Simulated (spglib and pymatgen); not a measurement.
A powder of NaMnAs is tetragonal.

Simulated powder pattern, Mo Kα, λ = 0.71073 Å (kinematic, ideal powder, no thermal factors, no anomalous dispersion; the 18 strongest lines at most, above 1 %, up to 2θ = 45°):

```csv
2θ (°),I/Imax (%)
5.82,100
11.46,61
13.97,13
15.14,25
15.29,43
18.23,98
19.81,61
20.14,17
20.66,17
22.47,29
22.94,20
25.12,21
25.47,16
28.15,21
32.47,15
33.74,29
35.70,14
36.32,13
```

### Question
Index the lines and give the lattice centring and cell parameters.

### Answer
Centring P, a = 4.133 Å, b = 4.133 Å, c = 7.002 Å, α = 90.00°, β = 90.00°, γ = 90.00°. Lines: 5.82° (001), 11.46° (101), 13.97° (110), 15.14° (111), 15.29° (102), 18.23° (112), 19.81° (200), 20.14° (103), 20.66° (201), 22.47° (113), 22.94° (211), 25.12° (212), 25.47° (104), 28.15° (220), 32.47° (214), 33.74° (312), 35.70° (205), 36.32° (313). The structure behind the pattern has space group P4/nmm, origin choice 1 (No. 129); the lines alone need not fix it.

The structure is the DFT-relaxed one (GGA, GGA+U or r2SCAN) of Materials Project entry mp-20612. Worked out with spglib and pymatgen to 0.01 Å.
